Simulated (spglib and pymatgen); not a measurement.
A powder of SeO2 is tetragonal.

Simulated powder pattern, Cu Kα, λ = 1.54184 Å (kinematic, ideal powder, no thermal factors, no anomalous dispersion; the 18 strongest lines at most, above 1 %, up to 2θ = 90°):

```
2θ (°)  I/Imax (%)
------  ----------
14.97           13
21.23           47
23.77           48
27.61           48
29.64          100
33.86          9.8
35.32           23
38.34          8.9
38.55          8.8
41.57           12
46.95           19
48.27           19
49.73           19
52.06           13
53.45           14
59.93           14
68.13           13
79.14           11
```

Q: What lattice and cell parameters give these lines?

A: Centring P, a = b = 8.372 Å, c = 5.083 Å, α = β = γ = 90.00°. Lines: 14.97° (110), 21.23° (200), 23.77° (210), 27.61° (201), 29.64° (211), 33.86° (310), 35.32° (002), 38.34° (311), 38.55° (112), 41.57° (202), 46.95° (401), 48.27° (411), 49.73° (312), 52.06° (421), 53.45° (322), 59.93° (213), 68.13° (610), 79.14° (612). The structure behind the pattern has space group P4₂/mbc (No. 135); the lines alone need not fix it.

The structure is the DFT-relaxed one (GGA, GGA+U or r2SCAN) of Materials Project entry mp-726. Analysis: spglib and pymatgen, 0.01 Å.
